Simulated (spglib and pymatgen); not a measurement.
EuBe$_{13}$ in Fm-3c

```cif
data_Be104Eu8
_chemical_formula_sum 'Eu8 Be104'
_space_group_name_H-M_alt 'Fm-3c'
_space_group_IT_number 226
_space_group_name_Hall '-F 4a 2 3'
_cell_length_a 10.31323
_cell_length_b 10.31323
_cell_length_c 10.31323
_cell_angle_alpha 90.000
_cell_angle_beta 90.000
_cell_angle_gamma 90.000
loop_
_atom_site_label
_atom_site_type_symbol
_atom_site_symmetry_multiplicity
_atom_site_Wyckoff_symbol
_atom_site_fract_x
_atom_site_fract_y
_atom_site_fract_z
_atom_site_occupancy
Eu1 Eu 8 a 0.25000 0.25000 0.25000 1
Be1 Be 8 b 0.00000 0.00000 0.00000 1
Be2 Be 96 i 0.00000 0.17580 0.11272 1
```

Q: Decompose the zone-centre vibrations into irreducible representations and say which are IR or Raman active.

A: Point group m-3m, 28 atoms in the primitive cell, 84 modes. Γ = 2A1g + 2A2g + 4Eg + 5T1g + 4T2g + A1u + A2u + 2Eu + 7T1u + 6T2u. Acoustic: T1u. IR active: 6T1u. Raman active: 2A1g + 4Eg + 4T2g. Silent: 2A2g + 5T1g + A1u + A2u + 2Eu + 6T2u. (Labels as in phonopy's character tables, standard setting.)

The structure is the DFT-relaxed one (GGA, GGA+U or r2SCAN) of Materials Project entry mp-1194109. By spglib and pymatgen, symprec 0.01 Å.
